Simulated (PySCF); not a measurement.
Gas-phase reaction: Ca + F → CaF

Energies from PySCF (xtb for GFN2), thermal terms from the rigid-rotor harmonic-oscillator model, ideal gas at 1 bar. 'Table' is the NASA 1993 thermochemical table (part measured, part estimated). † marks an energy on the PBE0/def2-TZVP geometry and frequencies; other levels use their own. Open shells (unrestricted): F (multiplicity 2), CaF (multiplicity 2); the rest are closed-shell singlets. GFN2 has no spin-polarisation term. Spin-orbit splitting is ignored; it lowers the true energy and changes the entropy of F. B3LYP is the form with VWN-RPA correlation. The table's entry may be an old estimate for CaF (not checked at source).

B3LYP/def2-TZVP† gives ΔH°(298 K) = -534.6 kJ.

What does GFN2-xTB give, and where does the table lie?

GFN2-xTB: -643.3 kJ. Table: -529.1 kJ.
